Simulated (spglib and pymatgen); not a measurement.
A powder of GdB₁₂ is cubic.

Simulated powder pattern, Mo Kα, λ = 0.71073 Å (kinematic, ideal powder, no thermal factors, no anomalous dispersion; the 18 strongest lines at most, above 1 %, up to 2θ = 45°):

| 2θ (°) | I/Imax (%) |
|---|---|
| 9.40 | 82 |
| 10.86 | 65 |
| 15.38 | 40 |
| 18.06 | 100 |
| 18.87 | 30 |
| 21.82 | 12 |
| 23.80 | 35 |
| 24.43 | 25 |
| 26.80 | 32 |
| 28.46 | 18 |
| 32.51 | 35 |
| 32.98 | 24 |
| 34.82 | 11 |
| 36.15 | 10 |
| 39.50 | 11 |
| 39.90 | 7.4 |
| 41.47 | 9.6 |
| 42.62 | 22 |

Problem. What lattice and cell parameters give these lines?

Solution. With 1/d² = (h² + k² + l²)/a², the values of sin²θ stand in the ratios 3 : 4 : 8 : 11 : 12 : 16 : 19 : 20 : 24 : 27 : 35 : 36 : 40 : 43 : 51 : 52 : 56 : 59. Centring F, a = b = c = 7.511 Å, α = β = γ = 90.00°. Lines: 9.40° (111), 10.86° (200), 15.38° (220), 18.06° (311), 18.87° (222), 21.82° (400), 23.80° (331), 24.43° (420), 26.80° (422), 28.46° (511)+(333), 32.51° (531), 32.98° (442)+(600), 34.82° (620), 36.15° (533), 39.50° (711)+(551), 39.90° (640), 41.47° (642), 42.62° (731)+(553). The structure behind the pattern has space group Fm-3m (No. 225); the lines alone need not fix it.

The structure is the DFT-relaxed one (GGA, GGA+U or r2SCAN) of Materials Project entry mp-1006223. Analysis: spglib and pymatgen, 0.01 Å.
